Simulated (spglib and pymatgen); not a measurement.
Space group Cccm (No. 66); a = 7.523 Å, b = 13.087 Å, c = 7.794 Å, α = β = γ = 90.00°

```csv
atom,site,symmetry,x,y,z
Rb,4b,222,0.0000,0.5000,0.2500
W,4e,..2/m,0.2500,0.2500,0.0000
W,4c,..2/m,0.0000,0.0000,0.0000
W,4f,..2/m,0.2500,0.2500,0.5000
O,8k,..2,0.2500,0.2500,0.2590
O,4a,222,0.0000,0.0000,0.2500
O,8l,..m,0.1839,0.1051,0.5000
O,8l,..m,0.0004,0.2895,0.0000
O,8l,..m,0.1819,0.1027,0.0000
```

### Question
List the spots of the zero-order Laue zone for the beam along [211].

### Answer
one of each Friedel pair, out to 0.60 1/Å (kinematic intensities, thin crystal, no double diffraction; above 0.5 % of the strongest):

| hkl | g (1/Å) | d (Å) | I (%) |
|---|---|---|---|
| 0 2 -2 | 0.299 | 3.348 | 54 |
| 2 -2 -2 | 0.400 | 2.501 | 20 |
| 2 0 -4 | 0.578 | 1.730 | 3.7 |
| 2 -6 2 | 0.589 | 1.698 | 32 |
| 0 4 -4 | 0.597 | 1.674 | 100 |

Coordinates from mp-1179800 of the Materials Project (computed, not measured). By spglib and pymatgen, symprec 0.01 Å.
